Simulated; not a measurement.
# Al(100) / 1 layer Ag(100) / Al(100): resistance against film thickness

How does the resistance across the layers grow with the film in Al(100) / 1 layer Ag(100) / Al(100)?

Main program and level: unnamed code; plane-wave DFT, PBEsol, PAW files; ballistic transport by layer matching (Landauer), zero bias; PAW set soft_1.

**1. Set-up**

The cell holds 10 atoms: 9 Al and 1 Ag. Its edges and angles: a = 2.862 Å, b = 2.862 Å, c = 20.298 Å, α = 90.0°, β = 90.0°, γ = 90.0°. It derives from Al and Ag. Regions: lead, 9 atoms (9 Al); films, 1 atom (1 Ag). The structure is stacked along c, and the current runs across the ab planes.

**2. With 1 layer**

The film is laid into the lead at the lead's in-plane lattice, and the cell closes on the lead's own image. The mesh across the current, 26×26, is finer than the density's, because channels open and close sharply across the zone. Energies from -1 to 1 eV in steps of 0.036 eV cover the slope of the Fermi function at 300 K, so the program can form a conductance.

The input, input.yaml:

```yaml
crystal:
  lattice:
    - [2.862347037, 0.0, 0.0]
    - [0.0, 2.862347037, 0.0]
    - [0.0, 0.0, 20.2977382849]
  atoms:
    - { symbol: Al, position: [0.0, 0.0, 0.0498574021] }
    - { symbol: Al, position: [0.5, 0.5, 0.1495722064] }
    - { symbol: Al, position: [0.0, 0.0, 0.2492870107] }
    - { symbol: Al, position: [0.5, 0.5, 0.3490018149] }
    - { symbol: Ag, position: [0.0, 0.0, 0.4501425979] }
    - { symbol: Al, position: [0.5, 0.5, 0.5512833808] }
    - { symbol: Al, position: [0.0, 0.0, 0.6509981851] }
    - { symbol: Al, position: [0.5, 0.5, 0.7507129893] }
    - { symbol: Al, position: [0.0, 0.0, 0.8504277936] }
    - { symbol: Al, position: [0.5, 0.5, 0.9501425979] }
kpoints:
  mp_grid: { grid: [13, 13, 2] }
hamiltonian:
  xc: pbesol
  pseudopotentials: { kind: paw, paw: { folder: soft_1 }, xc_functional: pbe }
scf:
  occupations: { method: fermi_dirac, width: 0.1 }
output:
  transmission: { leads: [[0, 1]], kmesh: [26, 26], e_range: [-1.0, 1.0], de: 0.036 }
  write_potential: true
  write_density: true
  volumetric_format: npy
  elf: true
```

Command:

```console
$ dft run input.yaml --threads 4 --pin off --max-ram 8192MiB --backend cpu --events-out ev --progress --plain --runs-dir out
```

Numbers of over 12 decimals in the logs are rounded to 6 here.

The log of the run:

```text
Engine: dft, aarch64-unknown-linux-gnu
Pseudopotentials: kind: paw
Pseudopotential: Al, paw, valence charge 3, recommended cutoff 420 eV (normal), soft_1/Al.paw
Pseudopotential: Ag, paw, valence charge 19, recommended cutoff 420 eV (normal), soft_1/Ag.paw
Functional definition: PBEsol
  exchange = pbesol_x
  correlation = pbesol_c
Crystal: 10 atoms, lattice volume = 166.300 Å³
Basis set: ecut = 420 eV, 3263 PW (Γ)
Bands: 33, of which v1, the nominal top of the filled ones, is band 23 counted from 1 (22 counted from 0)
Symmetry: 16 space group operations
Space group: P4/mmm (ITA 123), of the structure as read, at distance tolerance 5.5e-5 Å
k-points: 56 of 338
Non-local potential: Al, projectors of the file, l = 0: 2, l = 1: 2, l = 2: 1
Non-local potential: Ag, projectors of the file, l = 0: 3, l = 1: 2, l = 2: 2, l = 3: 1
PAW form: soft (Blöchl's): semilocal exchange-correlation on the pseudo side does not see the compensation charge
PAW frozen core: Al, regenerated for the run's functional, and the local potential with it (the file was generated under x = pbe(κ = 0.804, μ = 0.219515), c = pbe(β = 0.066725))
PAW frozen core: Ag, regenerated for the run's functional, and the local potential with it (the file was generated under x = pbe(κ = 0.804, μ = 0.219515), c = pbe(β = 0.066725))
PAW one-centre angular grid: Al, 110 points (default); XC on 64 Gauss nodes
PAW one-centre angular grid: Ag, 590 points (default); XC on 64 Gauss nodes
Initial density: superposition of atomic densities (chi_scale 0.1, normalization cell, long waves of neutral atoms (reshape's long-wave potential 2.87 eV rms, cloud 2.66 Å wide))
Initial wavefunctions: pseudopotential atomic-orbital guess
Functional: x = pbesol(κ = 0.804, μ = 0.123457), c = pbesol(β = 0.046)
SCF iter   1: F=—  HF=-12248.838392 eV  |F-HF|=—  |Δ(HF+E_count)|=         —  Δρ=1.26e-1  dr2=1.31e2  ethr=3.10e-3  ⟨swp⟩=7.2  Hψ=8862  notcnv=0  defer=4
preconditioner: auto → Kerker (q_TF=auto, 2.202 Å⁻¹)  [metal: Δε(μ)=0.055 eV  Ē_g=6.423 eV  σ=0.100 eV  W_gap=0.14  n_scr=18 (ndim 8)  ℏωp=17.8 eV  f_vac=0.000  D(μ)=4.38/eV (n_scr^D=14)]
SCF iter   2: F=—  HF=-12246.183055 eV  |F-HF|=—  |Δ(HF+E_count)|=    2.66e0  Δρ=6.70e-2  dr2=5.13e1  ethr=3.10e-3  ⟨swp⟩=2.3  Hψ=3680  notcnv=0  defer=26
SCF iter   3: F=—  HF=-12244.371085 eV  |F-HF|=—  |Δ(HF+E_count)|=    1.81e0  Δρ=3.39e-2  dr2=1.72e1  ethr=3.10e-3  ⟨swp⟩=2.9  Hψ=3284  notcnv=0  defer=53
SCF iter   4: F=—  HF=-12243.773527 eV  |F-HF|=—  |Δ(HF+E_count)|=   5.98e-1  Δρ=2.04e-2  dr2=6.26e0  ethr=3.10e-3  ⟨swp⟩=2.5  Hψ=2587  notcnv=0  defer=61
SCF iter   5: F=—  HF=-12243.388901 eV  |F-HF|=—  |Δ(HF+E_count)|=   3.85e-1  Δρ=5.23e-3  dr2=2.34e-1  ethr=3.10e-3  ⟨swp⟩=3.1  Hψ=2903  notcnv=0  defer=65
SCF iter   6: F=—  HF=-12243.360756 eV  |F-HF|=—  |Δ(HF+E_count)|=   2.81e-2  Δρ=4.06e-4  dr2=3.25e-3  ethr=5.09e-4  ⟨swp⟩=2.1  Hψ=2578  notcnv=0  defer=65
SCF iter   7: F=—  HF=-12243.361131 eV  |F-HF|=—  |Δ(HF+E_count)|=   3.75e-4  Δρ=1.96e-4  dr2=5.57e-5  ethr=7.07e-6  ⟨swp⟩=1.9  Hψ=2254  notcnv=0  defer=65
SCF iter   8: F=—  HF=-12243.361136 eV  |F-HF|=—  |Δ(HF+E_count)|=   5.11e-6  Δρ=1.30e-4  dr2=2.39e-4  ethr=1.21e-7  ⟨swp⟩=2.1  Hψ=3092  notcnv=0  defer=65
SCF iter   9: F=—  HF=-12243.361118 eV  |F-HF|=—  |Δ(HF+E_count)|=   1.85e-5  Δρ=2.11e-5  dr2=1.30e-6  ethr=1.21e-7  ⟨swp⟩=2.2  Hψ=2469  notcnv=0  defer=65
SCF iter  10: F=-12243.361117 eV  HF=-12243.361117 eV  |F-HF|=5.16e-8  |Δ(HF+E_count)|=   2.45e-7  Δρ=3.32e-6  dr2=5.59e-8  ethr=2.17e-10  ⟨swp⟩=7.6  Hψ=7594  notcnv=0
SCF 1 converged in 10 iterations: F = -12243.361117 eV  dr2 = 5.59e-8
  greatest PAW one-centre occupation: 1.001 electrons in one spin orbital (limit 2), on the Ag atom at site 4 (counted from 0), in its partial waves of l = 0
transmission: 279 of 2730 steps passed
transmission: 546 of 2730 steps passed
[...]
transmission: 2730 of 2730 steps passed
SCF converged after 10 iterations
Free energy (F): -12243.361117 eV
Harris-Foulkes:  -12243.361117 eV  (|F-HF|=5.16e-8)
Internal energy: -12243.239049 eV  (E = F + TS)
E sigma→0 (E₀):  -12243.300083 eV
Entropy (-TS):   -0.122069 eV (-12.207 meV/atom)
Fermi energy:    8.870016 eV
--- Per-component energies (eV) ---
  E_band       = -292.890598
  E_kinetic    = 668.442317
  E_local      = -10436.265395  (includes V_loc(G=0)·N_el)
  E_nonlocal   = 123.876236
  E_hartree    = 5172.260582
  E_xc         = -494.543333
  E_vxc        = -464.860129  (∫ρ·V_xc dr)
  E_paw        = -7996.733163  (= ΣΔE_a)
  E_vpaw       = -528.573618  (= ΣTr[D̂ρ^β])
  E_aug_tail   = 0.000344  (compensation charges beyond the density's cutoff)
  E_ewald      = 719.228372
  E_core_change = 0.494992  (= ΣΔE_core)
  E_smearing   = -0.122069  (= −TS)
  E_closure    = 0.000000  (closes the sum)
  Σ components = -12243.361117   (vs F -12243.361117, Δ=0.00e0)
--- Band table (eV; the first three rows and the last of 56) ---
  k-point 0: bands = [... 19 lower, 7.8977, 10.6583, 11.3065, 14.2032, 14.4552, 14.5146, 14.5146, 14.7861, ... 6 higher]
  k-point 1: bands = [... 19 lower, 8.7245, 9.4353, 12.7324, 13.3670, 14.1964, 14.4815, 14.5286, 14.5286, ... 6 higher]
  k-point 2: bands = [... 19 lower, 7.9914, 10.7664, 11.3892, 12.3533, 12.6313, 13.0016, 13.6649, 14.3231, ... 6 higher]
  k-point 55: bands = [... 19 lower, 7.7239, 8.0069, 8.1296, 8.2371, 8.4293, 8.5327, 8.7432, 8.9031, ... 6 higher]
--- Transmission ---
  basis      : 69 plane waves across, 26 finite elements along
  points     : 105, standing for a mesh of 26 x 26
  filling    : by the input's occupations and mesh, since the crystals that have channels conduct as metals do. If one of these is a semiconductor, that mesh has misplaced its level
  energies   : 56 from -1.000000 to 0.980000 eV about the Fermi level, 0.036000 eV apart; the leads are filled to 0.000000 eV, and channels, transmission and decay are at 0.008000 eV
  crystal 0  : Al1, at the sites [0, 1], period 2.0240 Å, over 18.22 Å; its Hamiltonian steps by up to 27.3 meV: too much for a lead, lay more layers or, if its atoms are ordered, name the step of that order
    offset         : up to 0.0000 Å between an atom of the period and one for which it stands
    filled         : 1.8 meV under the level at which it is neutral
    channels       : 1.628698e0 a spin
    conductance    : 1.5332e15 S/m² at 300 K; may be off by some 0.0 % by where its bands' edges are placed, 5.5 % from the k-mesh, 0.0 % from the distance to neutral
    slowest decay  : 0.0260 /Å at (0.5000, 0.4615)
  junction   : crystal 0 to crystal 0, -0.70 to 17.58 Å
    transmission   : 7.381156e-1 a spin
    conductance    : 6.9329e14 S/m² at 300 K (6.9488e14 on every other point, 6.9392e14 on every other energy)
    error estimate : 0.1 % from the energy spacing and 0.0 % from band edges of the leads and from resonances (wavevectors taken as independent; lower de), 5.7 % from the k-mesh, 5.9 % from the steps of its leads' Hamiltonians or their offsets (lay more layers), 0.0 % from the distance to neutral
    resistance     : 7.9019e-4 Ω µm² beyond half of each lead's own
```

It took 2.6 min on 4 threads of Arm Neoverse N1, shared host; peak memory 0.58 GiB.

Numbers from this step:

```
free energy                                                                : -12243.3611 eV
energy at zero smearing                                                    : -12243.3001 eV
Fermi energy                                                               : 8.870 eV
cell area                                                                  : 8.193 Å²
step of the lead's potential                                               : 27.3 meV
ballistic conductance of the lead                                          : 1.53e15 S/m²
estimated errors of the lead's conductance                                 : 0, 5.5, 0 % (band edges, k-mesh, distance from neutral)
lead conductance per cell                                                  : 1.621 G₀
conductance of the junction                                                : 6.93e14 S/m²
junction conductance per cell                                              : 0.7331 G₀
estimated errors of the junction's conductance                             : 0.1, 0, 5.7, 5.9, 0 % (energy step, band edges, k-mesh, leads' steps, distance from neutral)
area resistance that the stack adds (contact term taken off, spin by spin) : 0.7902 fΩ m²
```

Per spin. The transmission, zone mean by energy, zero at the Fermi level:

```
energy (eV)  transmission, zone mean
     -1.000                    0.677
     -0.892                    0.667
     -0.820                    0.675
     -0.712                    0.670
     -0.640                    0.668
     -0.532                    0.666
     -0.424                    0.660
     -0.352                    0.679
     -0.244                    0.671
     -0.136                    0.684
     -0.064                    0.721
      0.008                    0.738
      0.044                    0.735
      0.116                    0.758
      0.224                    0.798
      0.332                    0.841
      0.404                    0.838
      0.512                    0.866
      0.620                    0.873
      0.692                    0.891
      0.800                    0.932
      0.872                    0.962
      0.908                    0.973
      0.980                    0.957
```

Per spin. Table of open channels, zone mean, lead by energy, zero at the Fermi level:

```
energy (eV)  open channels, zone mean, lead
     -1.000                            1.56
     -0.928                            1.59
     -0.856                            1.58
     -0.784                            1.56
     -0.712                            1.56
     -0.676                            1.58
     -0.604                            1.54
     -0.532                            1.54
     -0.460                            1.53
     -0.388                            1.54
     -0.316                            1.54
     -0.244                            1.62
     -0.172                            1.57
     -0.100                            1.57
     -0.028                            1.63
      0.008                            1.63
      0.080                            1.60
      0.152                            1.66
      0.224                            1.70
      0.296                            1.74
      0.368                            1.75
      0.440                            1.76
      0.512                            1.76
      0.584                            1.77
      0.656                            1.77
      0.692                            1.73
      0.764                            1.76
      0.836                            1.80
      0.908                            1.85
      0.980                            1.82
```

Transmission over k1 and k2. At 0.0080 eV from the Fermi level.

Ten even steps from '_' (0.00) to '@' (1.76):
```
__@@@@--%%%%%%%%####****++++++****####%%%%%%%%--@@@@
++@@@@@@::######**++====------====++**######::@@@@@@
%%--@@%%##****++--..__++======++__..--++****##%%@@--
%%%%::##**====____..................____====**##::%%
%%%%##**==::______________________________::==**##%%
%%%%##**==__________..::::::::::..__________==**##%%
%%%%##++__________::::----------::::__________++##%%
%%##**--________::------------------::________--**##
####++....____::----------------------::____....++##
****==__..__..::----------------------::..__..__==**
****==++..__::--------------------------::__..++==**
**++--==..__::--------------------------::__..==--++
**++--==..__::--------------------------::__..==--++
**++--==..__::--------------------------::__..==--++
****==++..__::--------------------------::__..++==**
****==__..__..::----------------------::..__..__==**
####++....____::----------------------::____....++##
%%##**--________::------------------::________--**##
%%%%##++__________::::----------::::__________++##%%
%%%%##**==__________..::::::::::..__________==**##%%
%%%%##**==::______________________________::==**##%%
%%%%::##**====____..................____====**##::%%
%%--@@%%##****++--..__++======++__..--++****##%%@@--
++@@@@@@::######**++====------====++**######::@@@@@@
__@@@@--%%%%%%%%####****++++++****####%%%%%%%%--@@@@
@@__++%%%%%%%%%%%%##**************##%%%%%%%%%%%%++__
```
Columns: k1 (b1) from -0.5 to 0.462; rows upwards: k2 (b2) from -0.5 to 0.462.

Open channels over k1 and k2. At 0.0080 eV from the Fermi level.

Values, 12 rows by 16 columns, each cell a mean:
```
2.68 3.32 1.83 1.97 2.00 1.96 1.92 1.92 1.92 1.92 1.92 1.99 2.00 1.82 2.33 3.65
1.85 1.99 2.93 2.41 1.53 1.21 1.00 1.00 1.00 1.00 1.00 1.36 1.76 2.79 2.66 1.73
2.00 2.00 2.04 1.46 1.02 1.23 1.62 1.69 1.69 1.69 1.44 1.16 1.05 1.83 2.01 2.00
2.00 1.95 1.32 1.00 1.49 1.23 1.23 1.23 1.23 1.23 1.23 1.40 1.24 1.00 1.66 2.00
2.00 1.85 1.00 1.26 1.88 1.00 1.00 1.00 1.00 1.00 1.00 1.31 1.83 1.00 1.23 2.00
2.00 1.85 1.00 1.31 1.92 1.00 1.00 1.00 1.00 1.00 1.00 1.31 1.92 1.00 1.23 2.00
2.00 1.85 1.00 1.31 1.92 1.00 1.00 1.00 1.00 1.00 1.00 1.31 1.92 1.00 1.23 2.00
2.00 1.87 1.07 1.12 1.73 1.00 1.00 1.00 1.00 1.00 1.00 1.31 1.54 1.00 1.33 2.00
2.00 2.00 1.59 1.02 1.22 1.46 1.66 1.69 1.69 1.69 1.57 1.41 1.09 1.11 1.88 2.00
2.00 1.86 2.56 2.18 1.09 1.00 1.20 1.23 1.23 1.23 1.11 1.00 1.31 2.64 2.24 1.88
2.59 2.65 2.59 2.11 1.89 1.63 1.38 1.38 1.38 1.38 1.38 1.81 1.96 2.19 2.81 2.46
2.15 3.16 1.78 1.99 2.00 2.00 2.00 2.00 2.00 2.00 2.00 2.00 2.00 1.96 2.20 2.83
```
Columns: k1 (b1) from -0.5 to 0.462; rows upwards: k2 (b2) from -0.5 to 0.462.

Electrostatic potential energy in the ca plane at fractional y = 0.000, with atoms of Al and Ag within 0.2 Å of it. With pseudopotentials it is smooth inside the atoms' cores, unlike the true potential.

Ten even steps from '0' (-17 eV) to '9' (11 eV), each cell a mean:
```
53884489999637854899997003007999984588369999
74333799999743336899998400038999986333479999
87667899999976578999999864589999998766799999
99888999889998889998899988899988999888999889
98778999899987789998899987799988999877899989
85435899999864347999998621268999997534689999
63563589999735635899997200017999985365379999
54995489999539963799996016106999983699358999
```
Columns run along c (16.0 Å, from fractional 0.01 to 0.79 of the cell; values clipped at the 3rd and 97th percentile), rows up along a (2.9 Å). Atoms in or near the plane, at fractional coordinates: Al at (0.05, 0.00), Al at (0.25, 0.00), Ag at (0.45, 0.00), Al at (0.65, 0.00).

Valence density in the ca plane at fractional y = 0.000, with atoms of Al and Ag within 0.2 Å of it. It is the smooth field of the valence electrons, not physical close to the nuclei.

Ten steps, logarithmic in the rise over the least value, from '0' (0 e/Å³) to '9' (20 e/Å³), each cell a mean:
```
10000100000100001000002589852000001000010000
11001100000110011100001356631000011100110000
11111111001111111110001123211000111111111001
11111111111111111111100111110011111111111111
11111111111111111111101112111011111111111111
11111110000111111100001245421000011111110000
10000100000110001000001478742000001000110000
10000100000100000000002689962000000000010000
```
Columns run along c (16.0 Å, from fractional 0.01 to 0.79 of the cell), rows up along a (2.9 Å). Atoms in or near the plane, at fractional coordinates: Al at (0.05, 0.00), Al at (0.25, 0.00), Ag at (0.45, 0.00), Al at (0.65, 0.00).

ELF in the ca plane at fractional y = 0.000, with atoms of Al and Ag within 0.2 Å of it. It is the smooth field of the valence electrons, not physical close to the nuclei.

Values, 5 rows by 16 columns, each cell a mean:
```
0.34 0.24 0.44 0.34 0.37 0.21 0.43 0.27 0.34 0.55 0.25 0.30 0.42 0.15 0.47 0.31
0.60 0.59 0.55 0.52 0.60 0.59 0.56 0.48 0.26 0.27 0.34 0.52 0.60 0.58 0.58 0.51
0.60 0.61 0.59 0.58 0.60 0.61 0.60 0.57 0.28 0.20 0.42 0.60 0.60 0.61 0.59 0.59
0.55 0.50 0.52 0.46 0.56 0.48 0.52 0.40 0.27 0.35 0.30 0.45 0.57 0.45 0.56 0.44
0.28 0.25 0.40 0.30 0.29 0.23 0.39 0.23 0.38 0.63 0.25 0.26 0.35 0.18 0.42 0.27
```
Columns run along c (16.0 Å, from fractional 0.01 to 0.79 of the cell), rows up along a (2.9 Å). Atoms in or near the plane, at fractional coordinates: Al at (0.05, 0.00), Al at (0.25, 0.00), Ag at (0.45, 0.00), Al at (0.65, 0.00).

The lead's potential steps by 27 meV from period to period, which the log calls too much for a lead. The program estimates the junction's conductance to 5.7 % from the k-mesh, 0 % from the leads' distance from neutral and 5.9 % from their steps.

By hand: 1/G − 1/G_lead = 1/0.6933 − 1/1.533 = 0.790 fΩ m² with G in 10¹⁵ S/m².

(Part 1 of 2 ends here.)

[Logs are printed without paths, hosts, clocks, repeated set-up lines and the standing remarks that a program may print on its own settings, such as how far it seeks lower states.]

[Hosts, paths, dates, database ids (printed as entryN), source tags and the programs' standing remarks are cut or masked in the printed files.]
